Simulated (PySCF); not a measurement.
C2H4ClFSi2, SMILES F[Si@@H](Cl)C#C[SiH3]. Atoms are numbered in the order given.

```xyz
10

F      2.2902     0.7047     0.7748
Si     1.4063    -0.1536    -0.2926
Cl     1.4688    -2.1377     0.2661
C     -0.3198     0.4297    -0.2319
C     -1.4903     0.8284    -0.2161
Si    -3.2372     1.4189    -0.1820
H      2.0122     0.0112    -1.6428
H     -4.0410     0.6192    -1.1657
H     -3.2710     2.8719    -0.5572
H     -3.7896     1.2341     1.2012
```
Charge 0, spin multiplicity 1.

Geometry: PBE-D3(BJ)/def2-SVP. The structure was generated by enumeration; whether it is a known compound was not checked.

Two levels are set side by side: PBE/pcSseg-1 (PySCF) and PBE0/pcSseg-1 (PySCF). GIAO shifts against CFCl3 (¹⁹F), HCl (³⁵Cl), TMS (²⁹Si), TMS (¹H), TMS (¹³C) at the same level; non-relativistic, no solvent, atoms listed together averaged. Without spin–orbit terms, shifts of atoms bonded to Cl or Br come out too high at both levels. Differences are taken from unrounded values.

```csv
quantity,PBE0
δ(¹⁹F) of F1 (ppm),-152.3
δ(²⁹Si) of Si2 (ppm),-25.3
δ(³⁵Cl) of Cl3 (ppm),83.3
δ(¹³C) of C4 (ppm),118.8
δ(¹³C) of C5 (ppm),118.8
δ(²⁹Si) of Si6 (ppm),-92.2
δ(¹H) of H7 (ppm),5.73
"δ(¹H) of H8, H9, H10 (ppm)",4.68
```

Q: What does PBE give, and how far is it from PBE0? (Estimate from the structure and the level; the computed values follow.)

A: 
| quantity | PBE | PBE minus PBE0 |
|---|---|---|
| δ(¹⁹F) of F1 (ppm) | -165.8 | -13.5 |
| δ(²⁹Si) of Si2 (ppm) | -25.9 | -0.6 |
| δ(³⁵Cl) of Cl3 (ppm) | 107.9 | 24.6 |
| δ(¹³C) of C4 (ppm) | 117.6 | -1.3 |
| δ(¹³C) of C5 (ppm) | 114.6 | -4.2 |
| δ(²⁹Si) of Si6 (ppm) | -97.9 | -5.7 |
| δ(¹H) of H7 (ppm) | 5.95 | 0.22 |
| δ(¹H) of H8, H9, H10 (ppm) | 4.76 | 0.07 |

Rough cost on one machine, each run with all the roots and properties that it gave: PBE0 against PBE within a factor of 2.
